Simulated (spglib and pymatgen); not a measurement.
This cell was written in a non-standard basis with a shifted origin.

```
Tl3(FeS2)2
1.0
    7.50228     4.53132    -7.14699
   -7.83362     2.10011    -6.89154
   -8.51050     2.16322    10.33312
Fe S Tl
8 16 12
Direct
  0.71889   0.37047   0.07795
  0.65355   0.37047   0.57795
  0.78601   0.11597   0.64507
  0.72067   0.11597   0.14507
  0.72067   0.87047   0.14507
  0.65355   0.61597   0.57795
  0.78601   0.87047   0.64507
  0.71889   0.61597   0.07795
  0.73732   0.69200   0.24613
  0.00152   0.49322   0.22716
  0.46808   0.79444   0.47689
  0.01196   0.99322   0.37719
  0.73732   0.29444   0.24613
  0.70224   0.79444   0.97689
  0.42760   0.49322   0.84583
  0.48060   0.49322   0.34583
  0.95896   0.99322   0.87719
  0.46808   0.19200   0.47689
  0.66934   0.49322   0.72716
  0.97148   0.69200   0.74613
  0.43804   0.99322   0.99586
  0.77022   0.99322   0.49586
  0.97148   0.29444   0.74613
  0.70224   0.19200   0.97689
  0.03440   0.66616   0.06345
  0.40516   0.16616   0.15957
  0.40516   0.82028   0.15957
  0.35548   0.49322   0.02210
  0.13052   0.82028   0.65957
  0.90526   0.49322   0.52210
  0.30904   0.32028   0.56345
  0.53430   0.99322   0.70092
  0.13052   0.16616   0.65957
  0.30904   0.66616   0.56345
  0.03440   0.32028   0.06345
  0.08408   0.99322   0.20092
```

Question: Reduce this cell to its standard setting and name the space group.

Answer: Orthorhombic, point group mmm, Pearson symbol oP36; the primitive cell holds 36 atoms. Sites, in one of the equivalent choices of origin:

Space group Pnma (No. 62); a = 7.482 Å, b = 10.643 Å, c = 11.309 Å, α = β = γ = 90.00°

| atom | site | symmetry | x | y | z |
|---|---|---|---|---|---|
| Tl | 8d | 1 | 0.0481 | 0.5771 | 0.1373 |
| Tl | 4c | .m. | 0.4106 | 0.2500 | 0.2749 |
| Fe | 8d | 1 | 0.0336 | 0.6272 | 0.4673 |
| S | 4c | .m. | 0.2343 | 0.2500 | 0.0265 |
| S | 8d | 1 | 0.1346 | 0.0512 | 0.3829 |
| S | 4c | .m. | 0.1156 | 0.2500 | 0.6661 |

Structure: Materials Project mp-541140, relaxed with DFT. By spglib and pymatgen, symprec 0.01 Å.
